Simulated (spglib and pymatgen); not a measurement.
Space group I4/mmm (No. 139); a = b = 3.8972 Å, c = 10.8535 Å, α = β = γ = 90.00°

```
atom  site  symmetry       x       y       z
----  ----  --------  ------  ------  ------
Ho      2a     4/mmm  0.0000  0.0000  0.0000
Fe      4d      -4m2  0.0000  0.5000  0.2500
Ge      4e       4mm  0.0000  0.0000  0.3862
```

Problem. Describe the stacking of atomic layers parallel to (100) and the surface mesh of an ideal cut.

Solution. Surface mesh 3.897 Å × 10.853 Å, angle 90.0°, area 42.30 Å². The stacking repeats (up to a lateral shift) every 1.949 Å. Layers (atoms within 0.1 Å grouped), per mesh:

| layer | height (Å) | atoms | gap to next (Å) |
|---|---|---|---|
| 1 | 0.00 | Fe2 Ge2 Ho | 1.95 |

The structure is the DFT-relaxed one (GGA, GGA+U or r2SCAN) of Materials Project entry mp-3065. Analysis: spglib and pymatgen, 0.01 Å.
